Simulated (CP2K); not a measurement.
Band structure of YSI (P1, 3 atoms in the cell).

```
CELL_PARAMETERS angstrom
      4.54373     0.00000     0.00000
     -2.27187     3.93499     0.00000
      0.00000     0.00000     5.14258
ATOMIC_POSITIONS crystal
  Y  0.00478 0.00802 0.01094
  S  0.33640 0.66848 0.99976
  I  0.65882 0.32350 0.48929
```

Method of the run: PBEsol, GPW, DZVP-MOLOPT-SR-GTH basis, GTH-PBE potentials (GTH_POTENTIALS) in CP2K.

Settings: CUTOFF = 500 Ry; REL_CUTOFF = 50 Ry; SMEAR/METHOD = FERMI_DIRAC; ELECTRONIC_TEMPERATURE = 232.09 K; KPOINTS/SCHEME = MACDONALD 4 4 4 0.125 0.125 0.125; XC_FUNCTIONAL = PBE:PBESOL; Y/BASIS_SET = DZVP-MOLOPT-SR-GTH-q11; Y/POTENTIAL = GTH-PBE-q11; S/BASIS_SET = DZVP-MOLOPT-SR-GTH-q6; S/POTENTIAL = GTH-PBE-q6; I/BASIS_SET = DZVP-MOLOPT-SR-GTH-q7; I/POTENTIAL = GTH-PBE-q7; METHOD = GPW; EPS_DEFAULT = 1e-10.

The starting cell comes from a database of computed structures (which also holds hypothetical and non-ambient phases and stackings), without a prior relaxation at this level. Its atoms were displaced at random from the sites of space group no. 187. Spin-orbit coupling is off. Values carry the incompleteness of an atom-centred basis. The potentials were made for another functional than the one used.

**Question.** Predict the gap along the standard path and the places of the band edges.

**Answer.** The gap along the path is 0.91 eV, from Γ to K; the smallest direct gap on it is 1.19 eV.

Levels in eV from the top of the valence band on the SCF mesh, bands 9 to 13:
```json
[
 {"point": "Γ", "9": "-3.57", "10": "-1.33", "11": "-1.21", "12": "0.00", "13": "1.19"},
 {"point": "M", "9": "-3.00", "10": "-2.83", "11": "-1.44", "12": "-1.36", "13": "1.65"},
 {"point": "K", "9": "-2.61", "10": "-2.41", "11": "-2.24", "12": "-2.14", "13": "0.91"},
 {"point": "A", "9": "-3.01", "10": "-1.75", "11": "-1.72", "12": "-1.62", "13": "2.17"},
 {"point": "L", "9": "-2.51", "10": "-2.26", "11": "-1.59", "12": "-1.05", "13": "2.19"},
 {"point": "H", "9": "-3.51", "10": "-2.92", "11": "-1.22", "12": "-0.21", "13": "1.88"}
]
```

Higher empty bands are left out: an atom-centred basis made for the valence describes them poorly.
